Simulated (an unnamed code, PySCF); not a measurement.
Gas-phase reaction (SMILES): F[Si](F)(F)Cl + 3 [SiH4] (SiH4) -> 3 F[SiH3] [fluorosilane] + [SiH3]Cl [chlorosilane]; bond separation energy.

Geometries: B3LYP-D3(BJ)/def2-TZVP minima from the unnamed code. Valence correlation only, unless marked. Spin-orbit coupling is left out. Non-relativistic. CBS marks a two-point X^-3 extrapolation of the correlation energy; Hartree-Fock from the larger set. Thermal terms are rigid-rotor harmonic-oscillator values from B3LYP-D3(BJ) frequencies (unnamed code or PySCF) at 298.15 K and 1 atm. 1 Eh = 627.5095 kcal/mol.

```csv
species,"E, CCSD(T)/CBS(cc-pV(T+d)Z,cc-pV(Q+d)Z) (unnamed code) (Eh)","E, PBE/def2-TZVPD (unnamed code) (Eh)",H - E (Eh)
F[Si](F)(F)Cl,-1048.48822,-1049.02784,0.01742
F[SiH3],-390.71665,-390.98663,0.03157
[SiH3]Cl,-750.69031,-751.20903,0.03058
[SiH4] (SiH4),-291.45815,-291.72111,0.03520
```

Question: Work out ΔE and ΔH at 298.15 K at the first level, then ΔH at the second.

Answer: 
1. ΔE = [3×(-390.71665) + (-750.69031)] - [(-1048.48822) + 3×(-291.45815)] = 0.02241 Eh = 14.1 kcal/mol at CCSD(T)/CBS(cc-pV(T+d)Z,cc-pV(Q+d)Z).
2. The terms H - E add up to 0.00227 Eh, so ΔH = (0.02241 + (0.00227))×627.5095 = 15.5 kcal/mol.
3. At PBE/def2-TZVPD the same steps give ΔE = 14.0 and ΔH = 15.4 kcal/mol, a shift of -0.1 from the first level.
4. These values are not checked against measurement here, since the tables used lack a sound gas-phase enthalpy of formation for at least one species.
